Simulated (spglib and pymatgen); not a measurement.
A powder of Cs(PIr)₂ is tetragonal.

Simulated powder pattern, Cu Kα, λ = 1.54184 Å (kinematic, ideal powder, no thermal factors, no anomalous dispersion; the 18 strongest lines at most, above 1 %, up to 2θ = 90°):

```
2θ (°)  I/Imax (%)
------  ----------
12.23           94
23.34           11
24.60           56
29.21           24
32.04          9.3
34.41          100
40.80           23
45.94           31
47.72           14
49.94           49
50.43          8.9
52.79           29
66.99           10
70.58           13
72.54           12
73.71           11
77.53           20
88.03           21
```

**Question.** Index the lines and give the lattice centring and cell parameters.

**Answer.** Centring I, a = b = 3.951 Å, c = 14.477 Å, α = β = γ = 90.00°. Lines: 12.23° (002), 23.34° (101), 24.60° (004), 29.21° (103), 32.04° (110), 34.41° (112), 40.80° (114), 45.94° (200), 47.72° (202), 49.94° (116), 50.43° (008), 52.79° (204), 66.99° (220), 70.58° (208), 72.54° (224), 73.71° (1 1 10), 77.53° (312), 88.03° (316). The structure behind the pattern has space group I4/mmm (No. 139); the lines alone need not fix it.

Structure: Materials Project mp-1207365, relaxed with DFT. Worked out with spglib and pymatgen to 0.01 Å.
